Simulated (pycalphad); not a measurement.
## Effect of Zn content in Sn-Zn

All values are pycalphad results on the COST 507 light-alloy database (1999) (1 atm), not direct measurements. The database dates from 1999; later assessments differ in places, in temperatures and in the compounds included. Phase fractions are per mole of atoms.

```
alloy             liquidus (°C)  first solid  solidus (°C)                     phases at 47 °C
----------------  -------------  -----------  ------------  ----------------------------------
Sn-0.25Zn (at.%)            231     bct (Sn)           217  bct (Sn) 1.00, hcp (Zn) under 0.01
Sn-0.75Zn (at.%)            230     bct (Sn)           199        bct (Sn) 0.99, hcp (Zn) 0.01
Sn-1Zn (at.%)               229     bct (Sn)           199        bct (Sn) 0.99, hcp (Zn) 0.01
Sn-1.5Zn (at.%)             228     bct (Sn)           199        bct (Sn) 0.99, hcp (Zn) 0.01
Sn-3Zn (at.%)               224     bct (Sn)           199        bct (Sn) 0.97, hcp (Zn) 0.03
Sn-4Zn (at.%)               221     bct (Sn)           199        bct (Sn) 0.96, hcp (Zn) 0.04
```
